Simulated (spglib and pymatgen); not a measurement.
**AlH3: one structure**

A powder of AlH$_{3}$ is cubic.

Simulated powder pattern, Cu Kα1, λ = 1.54056 Å (kinematic, ideal powder, no thermal factors, no anomalous dispersion; the 18 strongest lines at most, above 1 %, up to 2θ = 90°):

| 2θ (°) | I/Imax (%) |
|---|---|
| 17.09 | 100 |
| 33.06 | 44 |
| 34.58 | 49 |
| 40.14 | 19 |
| 43.92 | 15 |
| 52.95 | 13 |
| 58.06 | 18 |
| 61.00 | 14 |
| 68.47 | 5.1 |
| 69.37 | 18 |
| 72.94 | 5.1 |
| 75.56 | 7.8 |
| 82.44 | 8.7 |
| 86.68 | 2.6 |
| 89.21 | 2.0 |

**Question.** What lattice and cell parameters give these lines?

**Answer.** With 1/d² = (h² + k² + l²)/a², the values of sin²θ stand in the ratios 3 : 11 : 12 : 16 : 19 : 27 : 32 : 35 : 43 : 44 : 48 : 51 : 59 : 64 : 67. Centring F, a = b = c = 8.9787 Å, α = β = γ = 90.00°. Lines: 17.09° (111), 33.06° (311), 34.58° (222), 40.14° (400), 43.92° (331), 52.95° (511)+(333), 58.06° (440), 61.00° (531), 68.47° (533), 69.37° (622), 72.94° (444), 75.56° (551)+(711), 82.44° (731)+(553), 86.68° (800), 89.21° (733). The structure behind the pattern has space group Fd-3m, origin choice 1 (No. 227); the lines alone need not fix it.

The structure is the DFT-relaxed one (GGA, GGA+U or r2SCAN) of Materials Project entry mp-1106356. Worked out with spglib and pymatgen to 0.01 Å.
